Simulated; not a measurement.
**Stack of 2H-HfCl2 under 2H-WSSe, shifted by a third of the diagonal in a perpendicular field**

Aim: how the stack of 2H-HfCl2 under 2H-WSSe, shifted by a third of the diagonal screens a field along its normal, and what the field does to its bands. A positive field points along +c.

Calculated with an electronic-structure code; plane-wave DFT, PBE-D3(BJ), built-in PAW.

## (1) The structure

The cell holds 6 atoms: 2 Cl, 1 Hf, 1 Se, 1 W and 1 S. Cell: a = 3.405 Å, b = 3.405 Å, c = 51.413 Å, α = 90.0°, β = 90.0°, γ = 120.0°. Regions: layer 1: 2H-HfCl2, 3 atoms (2 Cl and 1 Hf); layer 2: 2H-WSSe, 3 atoms (1 Se, 1 W and 1 S). Vacuum lies along c.

## (2) Relaxing the slab

The starting cell is a guess, so the in-plane lattice and the atoms are relaxed first, with the slab cut off from its images along the normal.

File input.yaml:

```yaml
crystal:
  lattice:
    - [3.40535, 0.0, 0.0]
    - [-1.702675, 2.9491196088, 0.0]
    - [0.0, 0.0, 51.4132662696]
  atoms:
    - { symbol: Cl, position: [0.3333333333, 0.6666666667, 0.4006747965] }
    - { symbol: Hf, position: [0.0, 0.0, 0.4347949148] }
    - { symbol: Cl, position: [0.3333333333, 0.6666666667, 0.4689150332] }
    - { symbol: Se, position: [0.6666666667, 0.3333333333, 0.529210755] }
    - { symbol: W, position: [0.3333333333, 0.6666666667, 0.5663747026] }
    - { symbol: S, position: [0.6666666667, 0.3333333333, 0.5993252035] }
  periodic: [true, true, false]
kpoints:
  mp_grid: { grid: [12, 12, 1] }
hamiltonian:
  xc: pbe
  dispersion: d3bj
scf:
  occupations: { method: fermi_dirac, width: 0.05 }
  convergence: { dr2_threshold: 1.0e-09 }
relax:
  f_tol: 0.004
  max_steps: 90
  cell: {}
output:
  write_potential: true
  write_density: true
  volumetric_format: npy
```

On the command line:

```bash
$ dft run input.yaml --threads 2 --pin off --max-ram 4096MiB --backend cpu --events-out ev --progress --plain --runs-dir out
```

Numbers of over 12 decimals in the logs are rounded to 6 here.

Log:

```text
Warning: relax.cell: scf.convergence.dr2_threshold = 1e-9 eV is looser than the 1.46851455852e-10 eV advised for a relaxation that steers and ends on the stress (1e-10 eV for each atom of the cell: 6, times the square of relax.cell.stress_2d_tol = 0.05 N/m over 20.2 Å (the atoms' height at the walk's start and 5 Å past either face), 2.474e-2 GPa, over a crystal's default 0.05). What an SCF threshold leaves in a stress goes as its square root, and in the free energy as the threshold itself, and one threshold admits the most on a small cell: [figures from the program's tests cut] Set scf.convergence.dr2_threshold to 1.46851455852e-10 eV or tighter. [rest of the remark cut]
Engine: dft, aarch64-unknown-linux-gnu
Pseudopotentials: kind: paw
Pseudopotential: Cl, paw, valence charge 7, recommended cutoff 420 eV (normal), Cl.paw
Pseudopotential: Hf, paw, valence charge 26, recommended cutoff 420 eV (normal), Hf.paw
Pseudopotential: Se, paw, valence charge 16, recommended cutoff 420 eV (normal), Se.paw
Pseudopotential: W, paw, valence charge 14, recommended cutoff 420 eV (normal), W.paw
Pseudopotential: S, paw, valence charge 6, recommended cutoff 420 eV (normal), S.paw
Functional definition: PBE
  parameter kappa = 0.804
  parameter beta = 0.066725
  exchange = pbe_x(kappa = kappa, mu = beta*pi^2/3)
  correlation = pbe_c(beta = beta)
Crystal: 6 atoms, lattice volume = 516.332 Å³
Basis set: ecut = 420 eV, 10131 PW (Γ), exchange–correlation on 48×48×720 points (8 copies of the dense FFT grid, shifted against one another)
Bands: 46, of which v1, the nominal top of the filled ones, is band 38 counted from 1 (37 counted from 0)
Symmetry: 6 space group operations
Space group: P3m1 (ITA 156), of the structure as read, at distance tolerance 8.0e-5 Å
k-points: 19 of 144 (time reversal used)
Non-local potential: Cl, projectors of the file, l = 0: 2, l = 1: 2, l = 2: 2
Non-local potential: Hf, projectors of the file, l = 0: 3, l = 1: 2, l = 2: 2, l = 3: 3
Non-local potential: Se, projectors of the file, l = 0: 2, l = 1: 2, l = 2: 3, l = 3: 1
Non-local potential: W, projectors of the file, l = 0: 3, l = 1: 2, l = 2: 2, l = 3: 1
Non-local potential: S, projectors of the file, l = 0: 2, l = 1: 2, l = 2: 2
PAW form: soft (Blöchl's): semilocal exchange-correlation on the pseudo side does not see the compensation charge
PAW one-centre angular grid: Cl, 110 points (default); XC on 64 Gauss nodes
PAW one-centre angular grid: Hf, 590 points (default); XC on 64 Gauss nodes
PAW one-centre angular grid: Se, 590 points (default); XC on 64 Gauss nodes
PAW one-centre angular grid: W, 590 points (default); XC on 64 Gauss nodes
PAW one-centre angular grid: S, 110 points (default); XC on 64 Gauss nodes
Initial density: superposition of atomic densities (neutral atoms: chi_scale 0, normalization atom), corrected by the library's trained network
Initial wavefunctions: pseudopotential atomic-orbital guess
Functional: x = pbe(κ = 0.804, μ = 0.219515), c = pbe(β = 0.066725)
SCF iter   1: F=—  HF=-34643.609091 eV  |F-HF|=—  |Δ(HF+E_count)|=         —  Δρ=2.34e-3  dr2=5.88e-2  ethr=1.77e-3  ⟨swp⟩=13.9  Hψ=5272  notcnv=0
preconditioner: auto → LDOS  [insulator: Δε(μ)=0.373 eV  Ē_g=10.549 eV  σ=0.050 eV  W_gap=0.94  n_scr=32 (ndim 8)  ℏωp=11.6 eV  f_vac=0.736  D(μ)=0.05/eV (n_scr^D=2)  ε∞_Penn≈2.2  β→1.0]
SCF iter   2: F=—  HF=-34643.660019 eV  |F-HF|=—  |Δ(HF+E_count)|=   5.09e-2  Δρ=3.16e-3  dr2=4.34e-1  ethr=7.74e-5  ⟨swp⟩=4.1  Hψ=2484  notcnv=0  defer=22
SCF iter   3: F=—  HF=-34643.618930 eV  |F-HF|=—  |Δ(HF+E_count)|=   4.11e-2  Δρ=1.16e-3  dr2=4.83e-2  ethr=7.74e-5  ⟨swp⟩=4.2  Hψ=1920  notcnv=0  defer=22
SCF iter   4: F=—  HF=-34643.614563 eV  |F-HF|=—  |Δ(HF+E_count)|=   4.37e-3  Δρ=3.03e-4  dr2=1.71e-3  ethr=6.35e-5  ⟨swp⟩=2.5  Hψ=1266  notcnv=0  defer=21
SCF iter   5: F=—  HF=-34643.614352 eV  |F-HF|=—  |Δ(HF+E_count)|=   2.11e-4  Δρ=9.67e-5  dr2=1.97e-4  ethr=2.26e-6  ⟨swp⟩=3.2  Hψ=1708  notcnv=0  defer=21
SCF iter   6: F=—  HF=-34643.614357 eV  |F-HF|=—  |Δ(HF+E_count)|=   5.19e-6  Δρ=5.36e-5  dr2=8.50e-5  ethr=2.59e-7  ⟨swp⟩=3.1  Hψ=1766  notcnv=0  defer=21
SCF iter   7: F=—  HF=-34643.614312 eV  |F-HF|=—  |Δ(HF+E_count)|=   4.46e-5  Δρ=1.51e-5  dr2=1.62e-5  ethr=1.12e-7  ⟨swp⟩=2.9  Hψ=1396  notcnv=0  defer=21
SCF iter   8: F=—  HF=-34643.614312 eV  |F-HF|=—  |Δ(HF+E_count)|=   1.33e-7  Δρ=1.18e-5  dr2=7.81e-6  ethr=2.13e-8  ⟨swp⟩=2.8  Hψ=1541  notcnv=0  defer=21
SCF iter   9: F=—  HF=-34643.614307 eV  |F-HF|=—  |Δ(HF+E_count)|=   5.19e-6  Δρ=5.29e-6  dr2=1.04e-6  ethr=1.03e-8  ⟨swp⟩=2.4  Hψ=1194  notcnv=0  defer=21
SCF iter  10: F=—  HF=-34643.614175 eV  |F-HF|=—  |Δ(HF+E_count)|=   1.32e-4  Δρ=4.42e-6  dr2=2.12e-7  ethr=1.37e-9  ⟨swp⟩=2.9  Hψ=1771  notcnv=0  defer=21
SCF iter  11: F=—  HF=-34643.614175 eV  |F-HF|=—  |Δ(HF+E_count)|=   6.84e-8  Δρ=2.40e-6  dr2=1.86e-8  ethr=2.79e-10  ⟨swp⟩=2.5  Hψ=1425  notcnv=0  defer=21
SCF iter  12: F=—  HF=-34643.614175 eV  |F-HF|=—  |Δ(HF+E_count)|=   5.38e-8  Δρ=1.40e-6  dr2=1.98e-8  ethr=2.45e-11  ⟨swp⟩=3.3  Hψ=1988  notcnv=0  defer=21
SCF iter  13: F=—  HF=-34643.614175 eV  |F-HF|=—  |Δ(HF+E_count)|=   3.09e-9  Δρ=6.31e-7  dr2=1.28e-8  ethr=2.45e-11  ⟨swp⟩=2.8  Hψ=1591  notcnv=0  defer=21
SCF iter  14: F=-34643.614175 eV  HF=-34643.614175 eV  |F-HF|=2.78e-9  |Δ(HF+E_count)|=   2.72e-9  Δρ=2.35e-7  dr2=2.98e-10  ethr=1.32e-12  ⟨swp⟩=11.4  Hψ=7995  notcnv=0
SCF 1 converged in 14 iterations: F = -34643.614175 eV  dr2 = 2.98e-10
  greatest PAW one-centre occupation: 1.000 electrons in one spin orbital (limit 2), on the Se atom at site 3 (counted from 0), in its partial waves of l = 2
relax step   1: F+E_penalty+E_count = -34643.61417536 eV  Δ(F+E_penalty+E_count) = +0.000e0 eV  max|allowed force component| = 3.121e0 eV/Å  Δτ_max = 0.0000 Å  P = -16.013 N/m  Ω = 516.332 Å³  fix = [c, alpha, beta]  reactions: c -0.000 N/m  (14 SCF iters, accepted)
Crystal: 6 atoms, lattice volume = 506.382 Å³
Basis set: ecut = 420 eV, 9975 PW (Γ), exchange–correlation on 48×48×720 points (8 copies of the dense FFT grid, shifted against one another)
Initial density: handed on by an earlier stage of this run
Initial wavefunctions: those handed on with the density
iter 1 solved again at ethr=3.19e-4 eV; its pass at ethr=3.10e-3 eV (dr2=2.43e-1 eV) is discarded
SCF iter   1: F=—  HF=-34644.555612 eV  |F-HF|=—  |Δ(HF+E_count)|=         —  Δρ=5.11e-3  dr2=2.61e-1  ethr=3.19e-4  ⟨swp⟩=2.3  Hψ=5798  notcnv=0
[...]
SCF iter  13: F=-34644.676532 eV  HF=-34644.676532 eV  |F-HF|=6.26e-10  |Δ(HF+E_count)|=  4.37e-10  Δρ=1.94e-7  dr2=1.89e-10  ethr=1.32e-12  ⟨swp⟩=13.7  Hψ=7724  notcnv=0
SCF 3 converged in 13 iterations: F = -34644.676532 eV  dr2 = 1.89e-10
relax step   3: F+E_penalty+E_count = -34644.67653181 eV  Δ(F+E_penalty+E_count) = -1.645e-1 eV  max|allowed force component| = 5.553e-1 eV/Å  Δτ_max = 0.1648 Å  P = +5.664 N/m  Ω = 458.752 Å³  energy of the carried Pulay correction = +1.647e-3 eV  fix = [c, alpha, beta]  reactions: c +0.000 N/m  (13 SCF iters, accepted)
[...]
relax step   4: F+E_penalty+E_count = -34644.73084003 eV  Δ(F+E_penalty+E_count) = -5.431e-2 eV  max|allowed force component| = 5.238e-2 eV/Å  Δτ_max = 0.0813 Å  P = -0.695 N/m  Ω = 475.655 Å³  energy of the carried Pulay correction = +1.144e-3 eV  fix = [c, alpha, beta]  reactions: c -0.000 N/m  (12 SCF iters, accepted)
[...]
relax step   5: F+E_penalty+E_count = -34644.73203824 eV  Δ(F+E_penalty+E_count) = -1.198e-3 eV  max|allowed force component| = 2.625e-2 eV/Å  Δτ_max = 0.0416 Å  P = -0.155 N/m  Ω = 474.154 Å³  energy of the carried Pulay correction = +1.188e-3 eV  fix = [c, alpha, beta]  reactions: c -0.000 N/m  (13 SCF iters, accepted)
[...]
relax step   6: F+E_penalty+E_count = -34644.73202040 eV  Δ(F+E_penalty+E_count) = +1.784e-5 eV  max|allowed force component| = 4.863e-2 eV/Å  Δτ_max = 0.0135 Å  P = +0.089 N/m  Ω = 474.036 Å³  energy of the carried Pulay correction = +1.191e-3 eV  fix = [c, alpha, beta]  (10 SCF iters, rejected (line search))
[...]
relax step   7: F+E_penalty+E_count = -34644.73221697 eV  Δ(F+E_penalty+E_count) = -1.787e-4 eV  max|allowed force component| = 1.138e-2 eV/Å  Δτ_max = 0.0067 Å  P = -0.063 N/m  Ω = 473.917 Å³  energy of the carried Pulay correction = +1.194e-3 eV  fix = [c, alpha, beta]  reactions: c -0.000 N/m  (9 SCF iters, accepted)
[...]
relax step   8: F+E_penalty+E_count = -34644.73228526 eV  Δ(F+E_penalty+E_count) = -6.828e-5 eV  max|allowed force component| = 7.336e-4 eV/Å  Δτ_max = 0.0078 Å  P = -0.001 N/m  Ω = 473.746 Å³  energy of the carried Pulay correction = +1.200e-3 eV  fix = [c, alpha, beta]  reactions: c -0.000 N/m  (10 SCF iters, accepted)
Initial wavefunctions: pseudopotential atomic-orbital guess (no wavefunctions were taken with the density)
iter 1 solved again at ethr=1.45e-7 eV; its pass at ethr=3.10e-3 eV (dr2=1.10e-4 eV) is discarded
SCF iter   1: F=—  HF=-34644.731085 eV  |F-HF|=—  |Δ(HF+E_count)|=         —  Δρ=5.02e-5  dr2=1.61e-6  ethr=1.45e-7  ⟨swp⟩=6.8  Hψ=10113  notcnv=0
preconditioner: auto → Resta (q_TF=auto, 2.011 Å⁻¹)  ε∞=2.2  [insulator: Δε(μ)=0.383 eV  Ē_g=11.150 eV  σ=0.050 eV  W_gap=0.96  n_scr=32 (ndim 8)  ℏωp=12.1 eV  f_vac=0.742  D(μ)=0.03/eV (n_scr^D=0)  ε∞_Penn≈2.2  vacuum switching on, ρ_ref=9.0e-3 e/Å³]
SCF iter   2: F=—  HF=-34644.730985 eV  |F-HF|=—  |Δ(HF+E_count)|=   1.01e-4  Δρ=2.85e-5  dr2=1.10e-6  ethr=2.11e-9  ⟨swp⟩=4.1  Hψ=2410  notcnv=0
SCF iter   3: F=—  HF=-34644.730985 eV  |F-HF|=—  |Δ(HF+E_count)|=   2.76e-8  Δρ=1.48e-5  dr2=2.25e-7  ethr=1.44e-9  ⟨swp⟩=2.8  Hψ=1899  notcnv=0
SCF iter   4: F=—  HF=-34644.730985 eV  |F-HF|=—  |Δ(HF+E_count)|=   1.33e-7  Δρ=6.82e-6  dr2=3.76e-7  ethr=2.96e-10  ⟨swp⟩=2.8  Hψ=1767  notcnv=0
SCF iter   5: F=—  HF=-34644.730985 eV  |F-HF|=—  |Δ(HF+E_count)|=   1.17e-8  Δρ=2.67e-6  dr2=2.91e-8  ethr=2.96e-10  ⟨swp⟩=2.9  Hψ=1413  notcnv=0
SCF iter   6: F=—  HF=-34644.730985 eV  |F-HF|=—  |Δ(HF+E_count)|=   3.47e-9  Δρ=1.15e-6  dr2=1.76e-9  ethr=3.83e-11  ⟨swp⟩=3.1  Hψ=1821  notcnv=0
SCF iter   7: F=—  HF=-34644.730985 eV  |F-HF|=—  |Δ(HF+E_count)|=   1.56e-9  Δρ=4.58e-7  dr2=1.31e-9  ethr=1.32e-12  ⟨swp⟩=16.9  Hψ=8281  notcnv=0
SCF iter   8: F=-34644.730985 eV  HF=-34644.730985 eV  |F-HF|=7.28e-10  |Δ(HF+E_count)|=  3.06e-10  Δρ=1.14e-7  dr2=5.11e-11  ethr=1.32e-12  ⟨swp⟩=10.8  Hψ=5950  notcnv=0
SCF 9 converged in 8 iterations: F = -34644.730985 eV  dr2 = 5.11e-11
relax step   9: F+E_penalty+E_count = -34644.73098505 eV  Δ(F+E_penalty+E_count) = +1.300e-3 eV  max|allowed force component| = 7.197e-4 eV/Å  Δτ_max = 0.0000 Å  P = -0.000 N/m  Ω = 473.746 Å³  fix = [c, alpha, beta]  reactions: c -0.000 N/m  stress off target by 4.16e-4 N/m on what of the cell is left free  SCF on the basis re-selected at this cell (its energy is not comparable with the rows above)  (8 SCF iters)
basis re-selected at this cell: Δ(F+E_penalty+E_count) = +1.300e-3 eV, ΔP = +0.001 N/m vs the last step (what re-selecting the basis moved, of the pressure what is left beyond the Pulay correction that the steps carried, after the strain that the cell walked since its last selection, with what the two solves' SCF thresholds leave and, on support functions, any second-order correction that the steps lacked; it is no m [...]
SCF converged after 8 iterations
Free energy (F): -34644.730985 eV
Harris-Foulkes:  -34644.730985 eV  (|F-HF|=7.28e-10)
Internal energy: -34644.730651 eV  (E = F + TS)
E sigma→0 (E₀):  -34644.730818 eV
Entropy (-TS):   -0.000334 eV (-0.056 meV/atom)
Fermi energy:    -3.937261 eV
--- Per-component energies (eV) ---
  E_band       = -1943.544933
  E_kinetic    = 1425.696663
  E_local      = -527114.844419  (includes V_loc(G=0)·N_el)
  E_nonlocal   = -1753.981973
  E_hartree    = 262457.724991
  E_xc         = -984.037297
  E_vxc        = -937.053466  (∫ρ·V_xc dr)
  E_paw        = -19319.113001  (= ΣΔE_a)
  E_vpaw       = 1521.187819  (= ΣTr[D̂ρ^β])
  E_aug_tail   = -0.000488  (compensation charges beyond the density's cutoff)
  E_ewald      = 250645.746494
  E_disp       = -1.921621  (pairwise vdW)
  E_smearing   = -0.000334  (= −TS)
  E_closure    = 0.000000  (closes the sum)
  Σ components = -34644.730985   (vs F -34644.730985, Δ=0.00e0)
--- Forces (eV/Å), atoms counted from 1 ---
  atom   1  Cl    -0.00000000     0.00000000    -0.00020803
  atom   2  Hf    -0.00000000     0.00000000    -0.00071969
  atom   3  Cl     0.00000000     0.00000000     0.00066065
  atom   4  Se    -0.00000000     0.00000000     0.00031483
  atom   5  W      0.00000000    -0.00000000     0.00021432
  atom   6  S      0.00000000    -0.00000000    -0.00026220
  max |Σ_I F_I| component: 1.10e-7 eV/Å
--- 2D stress c σ (N/m, compression-positive) ---
       -0.000416      -0.000000      -0.000000
       -0.000000      -0.000416      -0.000000
       -0.000000      -0.000000      -0.000000
  P = ½ c Tr σ = -0.0004 N/m
--- Band table (eV; the first three rows and the last of 19) ---
  k-point 0: bands = [... 34 lower, -6.7094, -6.7094, -5.4442, -5.0796, -2.7677, -2.7677, -2.4945, -2.4945, ... 4 higher]
  k-point 1: bands = [... 34 lower, -6.8575, -6.6621, -5.4620, -5.0937, -2.9291, -2.6543, -2.6465, -2.5686, ... 4 higher]
  k-point 2: bands = [... 34 lower, -7.1222, -6.7430, -5.6869, -5.1279, -3.2557, -2.9472, -2.6705, -2.6283, ... 4 higher]
  k-point 18: bands = [... 34 lower, -8.5661, -7.6689, -5.3935, -4.1249, -3.7422, -2.2788, -1.9961, -1.5017, ... 4 higher]
  the weakly bound empty levels are not read free of the cell's end (no_gap_told)
--- Relaxed structure (8 steps of the walk, 7 accepted, 1 SCFs on fresh bases) ---
  F+E_penalty+E_count = -34644.73098505 eV   max|allowed force component| = 7.197e-4 eV/Å   (the final SCF, on the basis selected at the relaxed cell)
  cell:  # Å, volume = 473.7455 Å³
    - [3.261892, 0, 0]
    - [-1.630946, 2.824882, 0]
    - [0, 0, 51.4132662696]
  atoms:
    - { symbol: Cl, position: [0.333333, 0.666667, 0.402298] }
    - { symbol: Hf, position: [-1.4093636972958753e-17, -1.841919705558733e-17, 0.436519] }
    - { symbol: Cl, position: [0.333333, 0.666667, 0.470610] }
    - { symbol: Se, position: [0.666667, 0.333333, 0.531323] }
    - { symbol: W, position: [0.333333, 0.666667, 0.564414] }
    - { symbol: S, position: [0.666667, 0.333333, 0.594131] }
```

The job ended after 3.8 min (2 threads of Arm Neoverse V2, shared host; peak memory 0.94 GiB).

Step by step:

```
step  energy less that of the first step (eV)  largest force component (eV/Å)  volume (Å³)
   1                                   0.0000                          3.1205       516.33
   2                                  -0.8979                          0.8805       506.38
   3                                  -1.0624                          0.5553       458.75
   4                                  -1.1167                          0.0524       475.66
   5                                  -1.1179                          0.0263       474.15
   6                                  -1.1178                          0.0486       474.04
   7                                  -1.1180                          0.0114       473.92
   8                                  -1.1181                          0.0007       473.75
  9*                                  -1.1168                          0.0007       473.75
```

Relaxation steps marked * repeat the geometry before them on a plane-wave basis chosen anew for their cell, so energy and pressure can jump there. Relaxation step 6 was tried and not accepted.

Forces are held to the 6 operations that the run works with; a distortion that breaks them can't arise in this run.

```
cell as run  before  after  change
      a (Å)   3.405  3.262  -4.2 %
      b (Å)   3.405  3.262  -4.2 %
```

The atoms that moved most (Å, along periodic axes as changes of fractional coordinates times the final cell, across vacuum about the mean position):

```
atom     dx     dy      dz  length
  S6  0.000  0.000  -0.267   0.267
 Se4  0.000  0.000   0.109   0.109
  W5  0.000  0.000  -0.101   0.101
 Hf2  0.000  0.000   0.089   0.089
 Cl3  0.000  0.000   0.087   0.087
 Cl1  0.000  0.000   0.083   0.083
```

Final coordinates:

```xyz
6
Lattice="3.2619 0.0000 0.0000 -1.6309 2.8249 0.0000 0.0000 0.0000 51.4133" Properties=species:S:1:pos:R:3
Cl    0.0000    1.8833   20.6835
Hf    0.0000    0.0000   22.4429
Cl    0.0000    1.8833   24.1956
Se    1.6309    0.9416   27.3171
W     0.0000    1.8833   29.0183
S     1.6309    0.9416   30.5462
```

Numbers from this step:

| Quantity | Value |
| --- | --- |
| energy at zero smearing | -34644.7308 eV |

The lattice constant a goes from 3.405 to 3.262 Å.

[end of part 1 of 2]

[Logs are printed without paths, hosts, clocks, repeated set-up lines and the standing remarks that a program may print on its own settings, such as how far it seeks lower states.]

[Hosts, paths, dates, database ids (printed as entryN), source tags and the programs' standing remarks are cut or masked in the printed files.]

[Maps of the electrostatic potential energy from the program leave out the sawtooth potential of an applied field or a dipole correction, so their vacuum need not be flat; planar profiles and work functions include it.]
